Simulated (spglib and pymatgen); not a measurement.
**HoIn in Pm-3m**

```cif
data_HoIn
_chemical_formula_sum 'Ho1 In1'
_space_group_name_H-M_alt 'Pm-3m'
_space_group_IT_number 221
_space_group_name_Hall '-P 4 2 3'
_cell_length_a 3.72789
_cell_length_b 3.72789
_cell_length_c 3.72789
_cell_angle_alpha 90.000
_cell_angle_beta 90.000
_cell_angle_gamma 90.000
loop_
_atom_site_label
_atom_site_type_symbol
_atom_site_symmetry_multiplicity
_atom_site_Wyckoff_symbol
_atom_site_fract_x
_atom_site_fract_y
_atom_site_fract_z
_atom_site_occupancy
Ho1 Ho 1 a 0.00000 0.00000 0.00000 1
In1 In 1 b 0.50000 0.50000 0.50000 1
```

What layers does a cut along (001) meet, and what is the surface unit cell?

Surface mesh 3.728 Å × 3.728 Å, angle 90.0°, area 13.90 Å². The stacking repeats (up to a lateral shift) every 3.728 Å. Layers (atoms within 0.1 Å grouped), per mesh:

```
layer  height (Å)  atoms  gap to next (Å)
-----  ----------  -----  ---------------
1            0.00     In             1.86
2            1.86     Ho             1.86
```

Coordinates from mp-30728 of the Materials Project (computed, not measured). By spglib and pymatgen, symprec 0.01 Å.
